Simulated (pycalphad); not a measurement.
Computed with pycalphad from the COST 507 light-alloy database (1999), at 1 atm. These are 1990s assessments: newer ones move some temperatures and phases. Phase fractions are per mole of atoms.

Task: Give the equilibrium state of W-2.842Ti (wt.%) at 3350 K.

Result: bcc, fraction 0.830, with 1.7 Ti wt.%; liquid, fraction 0.170, with 9.5 Ti wt.%.
